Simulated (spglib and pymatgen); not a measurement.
**CsGe in I4₁/acd**

```cif
data_Cs32Ge32
_chemical_formula_sum 'Cs32 Ge32'
_space_group_name_H-M_alt 'I41/acd :1'
_space_group_IT_number 142
_space_group_name_Hall 'I 4bw 2aw -1bw'
_cell_length_a 11.54636
_cell_length_b 11.54636
_cell_length_c 18.76897
_cell_angle_alpha 90.000
_cell_angle_beta 90.000
_cell_angle_gamma 90.000
loop_
_atom_site_label
_atom_site_type_symbol
_atom_site_symmetry_multiplicity
_atom_site_Wyckoff_symbol
_atom_site_fract_x
_atom_site_fract_y
_atom_site_fract_z
_atom_site_occupancy
Cs1 Cs 16 e 0.25000 0.14176 0.12500 1
Cs2 Cs 16 f 0.11994 0.11994 0.75000 1
Ge1 Ge 32 g 0.05782 0.40480 0.20173 1
```

How many optical modes are there at Γ, of which symmetry, and which show in IR and Raman spectra?

Point group 4/mmm, 32 atoms in the primitive cell, 96 modes. Γ = 5A1g + 7A2g + 6B1g + 6B2g + 12Eg + 5A1u + 7A2u + 6B1u + 6B2u + 12Eu. Acoustic: A2u + Eu. IR active: 6A2u + 11Eu. Raman active: 5A1g + 6B1g + 6B2g + 12Eg. Silent: 7A2g + 5A1u + 6B1u + 6B2u. (Labels as in phonopy's character tables, standard setting.)

The structure is the DFT-relaxed one (GGA, GGA+U or r2SCAN) of Materials Project entry mp-866501. By spglib and pymatgen, symprec 0.01 Å.
